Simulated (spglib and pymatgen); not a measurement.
**Rb3(FeS2)2: one structure**

Given:

```
Rb3(FeS2)2
1.0
    7.42497     0.00000     0.00000
    0.00000    11.21448     0.00000
    0.00000     0.00000    12.07865
Rb Fe S
12 8 16
Direct
  0.06783   0.42787   0.13834
  0.93217   0.57213   0.86166
  0.43217   0.57213   0.63834
  0.56783   0.42787   0.36166
  0.56783   0.07213   0.36166
  0.43217   0.92787   0.63834
  0.93217   0.92787   0.86166
  0.06783   0.07213   0.13834
  0.09124   0.25000   0.77280
  0.90876   0.75000   0.22720
  0.40876   0.75000   0.27280
  0.59124   0.25000   0.72720
  0.05033   0.36864   0.47151
  0.94967   0.63136   0.52849
  0.44967   0.63136   0.97151
  0.55033   0.36864   0.02849
  0.55033   0.13136   0.02849
  0.44967   0.86864   0.97151
  0.94967   0.86864   0.52849
  0.05033   0.13136   0.47151
  0.14235   0.55280   0.39429
  0.85765   0.44720   0.60571
  0.35765   0.44720   0.89429
  0.64235   0.55280   0.10571
  0.64235   0.94720   0.10571
  0.35765   0.05280   0.89429
  0.85765   0.05280   0.60571
  0.14235   0.94720   0.39429
  0.28793   0.25000   0.53168
  0.71207   0.75000   0.46832
  0.21207   0.75000   0.03168
  0.78793   0.25000   0.96832
  0.41280   0.25000   0.15775
  0.58720   0.75000   0.84225
  0.08720   0.75000   0.65775
  0.91280   0.25000   0.34225
```

Q: Reduce this cell to its standard setting and name the space group.

A: Orthorhombic, point group mmm, Pearson symbol oP36; the primitive cell holds 36 atoms. Sites, in one of the equivalent choices of origin:

Space group Pnma (No. 62); a = 7.425 Å, b = 11.214 Å, c = 12.079 Å, α = β = γ = 90.00°

```
atom  site  symmetry       x       y       z
----  ----  --------  ------  ------  ------
Rb      8d         1  0.0678  0.0721  0.1383
Rb      4c       .m.  0.0912  0.2500  0.7728
Fe      8d         1  0.0503  0.1314  0.4715
S       8d         1  0.1424  0.5528  0.3943
S       4c       .m.  0.2121  0.7500  0.0317
S       4c       .m.  0.4128  0.2500  0.1577
```

Structure: Materials Project mp-541448, relaxed with DFT. Analysis: spglib and pymatgen, 0.01 Å.
